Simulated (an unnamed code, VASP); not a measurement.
**NaCoCl3 (perovskite prototype) in two plane-wave programs**

One calculation is typed for both programs; each brings its own data sets. How far apart do they land? The cell is invented: As first built, before any earlier steps moved the atoms or strained the cell (in the runner's words): perovskite prototype, lattice guessed from radii. It may not be a known or stable phase. The two relaxations start from unlike cells of this crystal (the structure described is the unnamed code's start), so only their ends are compared.

Main program and level: unnamed code; plane waves, with VASP 6.6.1 beside it; PBE, DFT+U.

In doubt: warnings of the run leave room for a lower electronic state, so energies may not be the lowest and differences between runs may mislead.

## Step 1: The structure

Symmetry: Pm-3m, No. 221, cubic system. Conventional cell: a = 4.990 Å, b = 4.990 Å, c = 4.990 Å, α = 90.00°, β = 90.00°, γ = 90.00°. Nearest to Na lie 12 Cl at 3.53 Å. Nearest to Co lie 6 Cl at 2.50 Å. Nearest to Cl lie 2 Co at 2.50 Å and 4 Na at 3.53 Å. As first built, before any earlier steps moved the atoms or strained the cell (in the runner's words): perovskite prototype, lattice guessed from radii. Farther neighbours and most contacts between anions are not listed.

## Step 2: unnamed code: relaxation of cell and atoms, PBE, DFT+U

The unnamed code runs on its default PAW (the set named soft_2) files.

The relaxed volume is the usual yardstick between codes: in a stiff, nearly cubic crystal its relative difference is about their pressure difference at one cell divided by the bulk modulus.

Contents of input.yaml:

```yaml
crystal:
  lattice:
    - [4.99, 0.0, 0.0]
    - [0.0, 4.99, 0.0]
    - [0.0, 0.0, 4.99]
  atoms:
    - { symbol: Na, position: [0.5, 0.5, 0.5] }
    - { symbol: Co, position: [0.0, 0.0, 0.0], spin: 3.0 }
    - { symbol: Cl, position: [0.5, 0.0, 0.0] }
    - { symbol: Cl, position: [0.0, 0.5, 0.0] }
    - { symbol: Cl, position: [0.0, 0.0, 0.5] }
magnetization:
  spin_polarized: true
kpoints:
  mp_grid: { grid: [5, 5, 5] }
hamiltonian:
  xc: pbe
  hubbard:
    sites: [{ species: Co, l: d, u_eff: 2.27 }]
    projectors: ortho-atomic
scf:
  occupations: { method: fermi_dirac, width: 0.05 }
output: {}
relax:
  cell: {}
  max_steps: 40
```

On the command line:

```console
$ dft run input.yaml --threads 4 --pin off --max-ram 8192MiB --backend cpu --events-out ev --progress --plain --runs-dir out
```

Numbers of over 12 decimals in the logs are rounded to 6 here.

The log of the run:

```text
Engine: dft, aarch64-unknown-linux-gnu
Pseudopotentials: kind: paw
Pseudopotential: Na, paw, valence charge 9, recommended cutoff 420 eV (normal), Na.paw
Pseudopotential: Co, paw, valence charge 17, recommended cutoff 420 eV (normal), Co.paw
Pseudopotential: Cl, paw, valence charge 7, recommended cutoff 420 eV (normal), Cl.paw
Functional definition: PBE
  parameter kappa = 0.804
  parameter beta = 0.066725
  exchange = pbe_x(kappa = kappa, mu = beta*pi^2/3)
  correlation = pbe_c(beta = beta)
Crystal: 5 atoms, lattice volume = 124.251 Å³
Basis set: ecut = 420 eV, 2469 PW (Γ), exchange–correlation on 72×72×72 points (8 copies of the dense FFT grid, shifted against one another)
Bands: 30, of which v1, the nominal top of the filled ones, is band 24 counted from 1 (23 counted from 0)
Symmetry: 48 space group operations
Space group: Pm-3m (ITA 221), of the structure as read, at distance tolerance 5.0e-5 Å
Magnetic group: BNS 221.92 (UNI 1594), of the structure as read, at distance tolerance 5.0e-5 Å
k-points: 10 of 125
Non-local potential: Na, projectors of the file, l = 0: 3, l = 1: 2, l = 2: 1
Non-local potential: Co, projectors of the file, l = 0: 3, l = 1: 2, l = 2: 3, l = 3: 1
Non-local potential: Cl, projectors of the file, l = 0: 2, l = 1: 2, l = 2: 2
PAW form: soft (Blöchl's): semilocal exchange-correlation on the pseudo side does not see the compensation charge
PAW one-centre angular grid: Na, 110 points (default); XC on 64 Gauss nodes
PAW one-centre angular grid: Co, 590 points (default); XC on 64 Gauss nodes
PAW one-centre angular grid: Cl, 110 points (default); XC on 64 Gauss nodes
Initial density: superposition of atomic densities (chi_scale 0.1, normalization cell, long waves kept (reshape's long-wave potential 0.01 eV rms))
Starting moments: Σ|m| = 3 μB on 1 of 5 sites
Initial wavefunctions: pseudopotential atomic-orbital guess
Functional: x = pbe(κ = 0.804, μ = 0.219515), c = pbe(β = 0.066725)
SCF iter   1: F=—  HF=-9866.582757 eV  |F-HF|=—  |Δ(HF+E_count)|=         —  Δρ=2.74e-1 (↑5.54e-2 ↓2.74e-1)  dr2=1.16e2  dr2_m=1.49e1  M=0.555 μB ∫|m|=0.564 μB  β_m=0.30  ethr=3.10e-3  ⟨swp⟩=6.6  Hψ=2649  notcnv=0
preconditioner: auto → Kerker (q_TF=auto, 2.320 Å⁻¹)  [metal: Δε(μ)=0.003 eV  Ē_g=10.472 eV  σ=0.050 eV  W_gap=0.01  n_scr=26 (ndim 8)  ℏωp=18.5 eV  f_vac=0.029  D(μ)=11.96/eV (n_scr^D=146)]
spin=Collinear: Kerker preconditioning applied to the charge; magnetization (m = ρ↑ − ρ↓) channel mixes plain (no charge-response kernel on spin).
SCF iter   2: F=—  HF=-9856.157866 eV  |F-HF|=—  |Δ(HF+E_count)|=    1.04e1  Δρ=9.19e-2 (↑4.09e-2 ↓9.19e-2)  dr2=9.29e0  dr2_m=1.01e0  M=3.000 μB ∫|m|=3.009 μB  β_m=1.00  ethr=3.10e-3  ⟨swp⟩=3.2  Hψ=1573  notcnv=0  defer=20
SCF iter   3: F=—  HF=-9854.129494 eV  |F-HF|=—  |Δ(HF+E_count)|=    2.03e0  Δρ=2.90e-2 (↑2.49e-2 ↓2.90e-2)  dr2=1.52e0  dr2_m=1.37e-2  M=3.000 μB ∫|m|=3.006 μB  β_m=0.30  ethr=3.10e-3  ⟨swp⟩=2.9  Hψ=1372  notcnv=0  defer=14
SCF iter   4: F=—  HF=-9854.258886 eV  |F-HF|=—  |Δ(HF+E_count)|=   1.29e-1  Δρ=3.54e-2 (↑7.89e-3 ↓3.54e-2)  dr2=1.39e0  dr2_m=3.77e-1  M=2.411 μB ∫|m|=2.417 μB  β_m=0.30  ethr=3.10e-3  ⟨swp⟩=2.3  Hψ=1337  notcnv=0  defer=20
SCF iter   5: F=—  HF=-9854.372831 eV  |F-HF|=—  |Δ(HF+E_count)|=   1.14e-1  Δρ=2.09e-2 (↑6.62e-3 ↓2.09e-2)  dr2=5.94e-1  dr2_m=1.24e-1  M=3.000 μB ∫|m|=3.008 μB  β_m=1.00  ethr=2.96e-3  ⟨swp⟩=3.0  Hψ=990  notcnv=0  defer=21
SCF iter   6: F=—  HF=-9854.371274 eV  |F-HF|=—  |Δ(HF+E_count)|=   1.56e-3  Δρ=9.42e-3 (↑8.92e-3 ↓9.42e-3)  dr2=3.97e-1  dr2_m=2.30e-4  M=3.000 μB ∫|m|=3.008 μB  β_m=0.30  ethr=1.26e-3  ⟨swp⟩=1.9  Hψ=789  notcnv=0  defer=21
SCF iter   7: F=—  HF=-9854.346528 eV  |F-HF|=—  |Δ(HF+E_count)|=   2.47e-2  Δρ=3.08e-3 (↑2.64e-3 ↓3.08e-3)  dr2=9.43e-3  dr2_m=6.54e-3  M=2.971 μB ∫|m|=2.977 μB  β_m=0.30  ethr=8.44e-4  ⟨swp⟩=3.0  Hψ=877  notcnv=0  defer=21
Mixer restart at iter 7: flushing history
spin-set hold released at iteration 7 (site moments contracting): the magnetisation degrees of freedom join the quasi-Newton model from the next iteration; the mixer history was flushed
SCF iter   8: F=—  HF=-9854.377538 eV  |F-HF|=—  |Δ(HF+E_count)|=   3.10e-2  Δρ=4.02e-3 (↑1.74e-3 ↓4.02e-3)  dr2=8.83e-3  dr2_m=7.11e-3  M=2.945 μB ∫|m|=2.951 μB  β_m=0.65  ethr=2.01e-5  ⟨swp⟩=2.2  Hψ=1185  notcnv=0  defer=24
SCF iter   9: F=—  HF=-9854.416911 eV  |F-HF|=—  |Δ(HF+E_count)|=         —  Δρ=3.48e-3 (↑1.24e-3 ↓3.48e-3)  dr2=1.90e-2  dr2_m=1.65e-3  M=2.956 μB ∫|m|=2.963 μB  β_m=0.65  ethr=1.88e-5  ⟨swp⟩=2.0  Hψ=1136  notcnv=0  defer=24
Mixer restart at iter 9: flushing history
SCF iter  10: F=—  HF=-9854.424368 eV  |F-HF|=—  |Δ(HF+E_count)|=   7.46e-3  Δρ=1.11e-2 (↑2.20e-3 ↓1.11e-2)  dr2=1.03e-1  dr2_m=4.05e-2  M=2.748 μB ∫|m|=2.758 μB  β_m=0.32  ethr=1.88e-5  ⟨swp⟩=2.0  Hψ=1124  notcnv=0  defer=24  recentre
[...]
k-point 1 ↑: bands = [... 20 lower, 1.7392, 1.7835, 1.8094, 2.0122, 2.0128, 6.7096, 7.3580, 10.6804, ... 2 higher]
  k-point 2 ↑: bands = [... 20 lower, 1.5813, 1.7360, 1.8715, 1.9513, 1.9775, 8.2220, 8.5469, 9.8131, ... 2 higher]
[...]
iter 1 solved again at ethr=2.14e-7 eV; its pass at ethr=3.10e-3 eV (dr2=1.01e-4 eV) is discarded
SCF iter   1: F=—  HF=-9855.124568 eV  |F-HF|=—  |Δ(HF+E_count)|=         —  Δρ=3.56e-7 (↑3.56e-7 ↓3.06e-7)  dr2=1.79e-10  dr2_m=2.89e-11  M=3.000 μB ∫|m|=3.012 μB  β_m=0.30  ethr=2.14e-7  ⟨swp⟩=3.1  Hψ=8118  notcnv=0
eigensolver tolerance schedule: the retry pair's looser diagonalisation over-reported the residual by 561790.00 of it (diagonalisation noise at an unbounded share of the residual, at the tolerance the schedule requests for it); recorded, not acted on — ethr = c·dr2/N_el stays at c = 1.0e-1
preconditioner: auto → Resta (q_TF=auto, 2.342 Å⁻¹)  ε∞=4.3  [insulator: Δε(μ)=1.234 eV  Ē_g=10.505 eV  σ=0.050 eV  W_gap=1.00  n_scr=26 (ndim 8)  ℏωp=19.1 eV  f_vac=0.147  D(μ)=0.00/eV (n_scr^D=0)  ε∞_Penn≈4.3]
spin=Collinear: Resta preconditioning applied to the charge; magnetization (m = ρ↑ − ρ↓) channel mixes plain (no charge-response kernel on spin).
SCF iter   2: F=—  HF=-9855.124565 eV  |F-HF|=—  |Δ(HF+E_count)|=   2.50e-6  Δρ=1.92e-7 (↑1.90e-7 ↓1.92e-7)  dr2=1.00e-10  dr2_m=4.27e-13  M=3.000 μB ∫|m|=3.012 μB  β_m=0.26  ethr=1.00e-12  ⟨swp⟩=4.2  Hψ=3763  notcnv=0
SCF iter   3: F=-9855.124565 eV  HF=-9855.124565 eV  |F-HF|=2.55e-11  |Δ(HF+E_count)|=  1.82e-11  Δρ=1.13e-7 (↑1.13e-7 ↓1.08e-7)  dr2=3.41e-11  dr2_m=1.95e-13  M=3.000 μB ∫|m|=3.012 μB  ethr=1.00e-12  ⟨swp⟩=1.0  Hψ=2432  notcnv=0
SCF 1 converged in 3 iterations: F = -9855.124565 eV  dr2 = 3.41e-11
iter 1 solved again at ethr=1.00e-12 eV; its pass at ethr=2.13e-6 eV (dr2=3.47e-11 eV) is discarded
SCF iter   1: F=—  HF=-9855.124565 eV  |F-HF|=—  |Δ(HF+E_count)|=         —  Δρ=1.15e-7 (↑1.15e-7 ↓1.09e-7)  dr2=3.45e-11  dr2_m=2.08e-13  M=3.000 μB ∫|m|=3.012 μB  ethr=1.00e-12  ⟨swp⟩=1.0  Hψ=12128  notcnv=0
spin=Collinear: Resta preconditioning applied to the charge; magnetization (m = ρ↑ − ρ↓) channel mixes plain (no charge-response kernel on spin).
SCF iter   2: F=—  HF=-9855.124563 eV  |F-HF|=—  |Δ(HF+E_count)|=   2.62e-6  Δρ=5.69e-5 (↑1.00e-5 ↓5.69e-5)  dr2=1.41e-6  dr2_m=6.69e-7  M=3.000 μB ∫|m|=3.012 μB  ethr=2.13e-6  ⟨swp⟩=1.0  Hψ=8629  notcnv=0
SCF iter   3: F=-9855.124565 eV  HF=-9855.124565 eV  |F-HF|=2.07e-8  |Δ(HF+E_count)|=   2.58e-6  Δρ=3.71e-6 (↑2.47e-6 ↓3.71e-6)  dr2=2.50e-8  dr2_m=1.91e-9  M=3.000 μB ∫|m|=3.012 μB  ethr=2.13e-10  ⟨swp⟩=2.0  Hψ=5834  notcnv=0
a single-point calculation of the run's input, under the relaxation's own `scf.mixing.negative_modes` where the relaxation goes by `scf.lower_state_search: light` itself or types `scf.max_iter`, was made at the relaxed geometry, from the density of the relaxation's final state, in 6 SCF iterations in all. It converged +0.0 meV from the relaxation's final energy, with moments (0.00, 2.63, 0.08, 0.08, 0.08 Bohr magnetons, atom by atom), which does not count as lower, and the relaxation's result stands. No further magnetic order was relaxed to its end, and one can end lower (see `relax.adjacent_minimum`).
SCF converged after 9 iterations
Magnetization: 3.0000 μB (25.0000 up, 22.0000 down)
Absolute magnetization: 3.0099 μB (∫|ρ↑−ρ↓|, with the PAW one-centre terms)
Spin contamination: 0.0046 ħ² per cell (⟨S²⟩ above its minimum at these occupations)
Per-site moments (μB) at R_I (Å): [(3.912206301014095e-5, 1.423816), (2.629887, 1.009743), (0.075894, 1.009743), (0.075894, 1.009743), (0.075894, 1.009743)]
Free energy (F): -9855.124565 eV
Harris-Foulkes:  -9855.124565 eV  (|F-HF|=0.00e0)
Internal energy: -9855.124565 eV  (E = F + TS)
E sigma→0 (E₀):  -9855.124565 eV
Entropy (-TS):   -0.000000 eV (-0.000 meV/atom)
Fermi energy:    3.857260 eV
--- Per-component energies (eV) ---
  E_band       = -777.127944
  E_kinetic    = 1045.066353
  E_local      = -6851.613879  (includes V_loc(G=0)·N_el)
  E_nonlocal   = 665.463624
  E_hartree    = 2754.830856
  E_xc         = -514.902972
  E_vxc        = -615.298728  (∫ρ·V_xc dr)
  E_hubbard    = 0.395248  (on-site DFT+U / exact-exchange correction)
  E_vhub       = -7.535547  (the Hubbard potential's part of the band-sum identity)
  E_paw        = -3759.744808  (= ΣΔE_a)
  E_vpaw       = -522.871429  (= ΣTr[D̂ρ^β])
  E_aug_tail   = 0.000317  (compensation charges beyond the density's cutoff)
  E_ewald      = -3194.619303
  E_smearing   = -0.000000  (= −TS)
  E_closure    = 0.000000  (closes the sum)
  Σ components = -9855.124565   (vs F -9855.124565, Δ=0.00e0)
--- Forces (eV/Å), atoms counted from 1 ---
  atom   1  Na    -0.00000000     0.00000000     0.00000000
  atom   2  Co     0.00000000     0.00000000     0.00000000
  atom   3  Cl     0.00000000     0.00000000     0.00000000
  atom   4  Cl     0.00000000     0.00000000     0.00000000
  atom   5  Cl    -0.00000000     0.00000000     0.00000000
  max |Σ_I F_I| component: 8.68e-30 eV/Å
--- Stress (GPa, compression-positive) ---
        0.017146      -0.005619       0.005619
       -0.005619       0.017146       0.005619
        0.005619       0.005619       0.017146
  P = ⅓ Tr σ = 0.0171 GPa (0.171 kbar)
--- Band table (eV; the first three rows and the last of 38) ---
  k-point 0 ↑: bands = [... 20 lower, 1.7821, 1.7822, 2.0384, 2.0384, 2.0461, 5.9991, 6.8605, 10.8613, ... 2 higher]
  k-point 1 ↑: bands = [... 20 lower, 1.7392, 1.7835, 1.8094, 2.0122, 2.0128, 6.7096, 7.3580, 10.6804, ... 2 higher]
  k-point 2 ↑: bands = [... 20 lower, 1.5813, 1.7360, 1.8715, 1.9513, 1.9775, 8.2220, 8.5469, 9.8131, ... 2 higher]
  k-point 18 ↓: bands = [... 20 lower, 2.5251, 2.5789, 4.9745, 6.2278, 6.2278, 7.9609, 9.8580, 10.6109, ... 2 higher]
--- Relaxed structure (9 steps of the walk, 8 accepted, 2 SCFs on fresh bases) ---
  F+E_penalty+E_count = -9855.12456545 eV   max|allowed force component| = 6.679e-30 eV/Å   (the final SCF, on the basis selected at the relaxed cell)
  cell:  # Å, volume = 117.3353 Å³
    - [4.895683, -0.014317, 0.014317]
    - [-0.014317, 4.895683, 0.014317]
    - [0.014317, 0.014317, 4.895683]
  atoms:
    - { symbol: Na, position: [0.5, 0.5, 0.5] }
    - { symbol: Co, position: [0, 0, 0] }
    - { symbol: Cl, position: [0.5, 0, 2.168404344971009e-19] }
    - { symbol: Cl, position: [0, 0.5, 0.0] }
    - { symbol: Cl, position: [2.168404344971009e-19, 0.0, 0.5] }
```

It took 79 s on 4 threads of Arm Neoverse V2, shared host; peak memory 0.93 GiB.

The column dr2 measures how far the density is from self-consistency, as an energy; F and HF (Harris–Foulkes) agree once it is small.

(Part 1 of 2 ends here.)

[Lines on the potential files, build, host, timing and source positions are cut from VASP's logs without a mark.]

[Logs are printed without paths, hosts, clocks, repeated set-up lines and the standing remarks that a program may print on its own settings, such as how far it seeks lower states.]

[Hosts, paths, dates, database ids (printed as entryN), source tags and the programs' standing remarks are cut or masked in the printed files.]

[VASP runs that did not converge can be left out without a line of their own.]
